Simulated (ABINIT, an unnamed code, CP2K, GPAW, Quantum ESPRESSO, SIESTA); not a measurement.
One structure in several programs: NiHO₂ (P1, 4 atoms in the cell)

Self-consistent single point.

```xyz
4
Lattice="2.6759 -1.4263 0.0000 2.6759 1.4263 0.0000 -1.1355 0.0000 4.4048" Properties=species:S:1:pos:R:3 pbc="T T T"
Ni    -1.1230    -0.0025     4.3988
H      2.0890    -0.0054     2.0456
O      1.8924     0.0075     1.0275
O      2.3684     0.0005     3.3937
```
Moments meant for the start (each program seeds them in its own way; μB, in the order of the atoms Ni H O O): 2.0 0.0 0.0 0.0.

All programs got the same cell, k-point mesh and kind of occupations, and the same starting moments (in the unnamed code's words: kpoints.mp_grid.grid = 7 7 4; magnetization.spin_polarized = true; scf.occupations.method = gaussian; scf.occupations.width = 0.136 eV); potentials, basis and cutoffs are each program's usual ones.

```tsv
code	model	pressure (GPa)	largest force (eV/Å)	size of the net moment (μB/atom)	k-points	cutoff
GPAW	LDA (Perdew-Wang 92), GPAW PAW datasets LDA (gpaw-data 1.0.1)	–	2.518	0.24	99	900 eV
CP2K	LDA (Pade form), GPW, DZVP-MOLOPT-SR-GTH basis, GTH-PADE potentials (GTH_POTENTIALS)	-13.77	2.570	0.25	99	grid 600 Ry
unnamed code	LDA (PW92), PAW files made with PBE	-14.55	2.533	0.24	99	default
ABINIT	LDA (PW92), norm-conserving pseudopotentials (PseudoDojo nc-sr-04 LDA standard)	-14.35	2.477	0.25	99	98 Ry
SIESTA	LDA PW92, numerical atomic orbitals DZP, PseudoDojo LDA standard norm-conserving potentials (rewritten from UPF to PSML)	-12.41	2.726	0.24	102	grid 350 Ry
Quantum ESPRESSO	LDA (PZ), GBRV 1.5 ultrasoft (LDA) pseudopotentials	-13.21	2.758	0.24	99	50 Ry
```

Size of the force on each atom (eV/Å):

```json
[
 {"code": "GPAW", "Ni1": "0.282", "H2": "1.056", "O3": "2.518", "O4": "1.716"},
 {"code": "CP2K", "Ni1": "0.275", "H2": "1.095", "O3": "2.570", "O4": "1.735"},
 {"code": "unnamed code", "Ni1": "0.277", "H2": "0.979", "O3": "2.533", "O4": "1.812"},
 {"code": "ABINIT", "Ni1": "0.279", "H2": "0.928", "O3": "2.477", "O4": "1.805"},
 {"code": "SIESTA", "Ni1": "0.233", "H2": "1.363", "O3": "2.726", "O4": "1.552"},
 {"code": "Quantum ESPRESSO", "Ni1": "0.278", "H2": "1.260", "O3": "2.758", "O4": "1.759"}
]
```

A dash marks a value that a program does not give, or that is left out as unsure.

The spread over the programs that give each value: pressure within 2.14 GPa; largest force within 0.281 eV/Å; size of the net moment within 0.01 μB/atom.

The starting cell comes from a database of computed structures (which also holds hypothetical and non-ambient phases and stackings), without a prior relaxation at this level. Its atoms were displaced at random from the sites of space group no. 8. On the unnamed code's run: With one magnetic atom in the cell only a parallel order is possible. In the base run, with a pressure of about -14 GPa the cell is away from its equilibrium volume at this level. In the base run, forces exceed 1 eV/Å. Without a gap this mesh is coarse (it stands for a supercell whose shortest vector is 18 Å).

**Question.** Why do the programs differ, and what cannot be compared?

**Answer.** Differences of this kind can come from the potentials, where these differ, and from what each basis and cutoff leave unconverged. The valence holds different numbers of electrons (GPAW 29, CP2K 31, the unnamed code 31, ABINIT 31, SIESTA 31, Quantum ESPRESSO 31). The zero of total energies and Fermi levels follows the potentials and each program's conventions, so they are not compared here. CP2K and SIESTA use small atom-centred bases, whose incompleteness enters pressures, forces and empty levels differently from a plane-wave cutoff. The unnamed code's pressure is given at a fixed set of plane waves, as the other plane-wave codes print theirs; with its correction for the finite basis it is -13.85 GPa (the shift of 0.70 GPa shows how far the cutoff is from converged). The pressure of GPAW is left out: its cutoff lies under the one at which its stress was checked. The same LDA comes in different parametrisations, which differ slightly. Site moments depend on each program's spheres or projections; the total moment of the cell does not. The programs reduce the same mesh by symmetry to different extents, which changes the work and not the result.

Left out of this page: FLEUR (stopped by limits of time or memory).

Keys are those of the unnamed code.
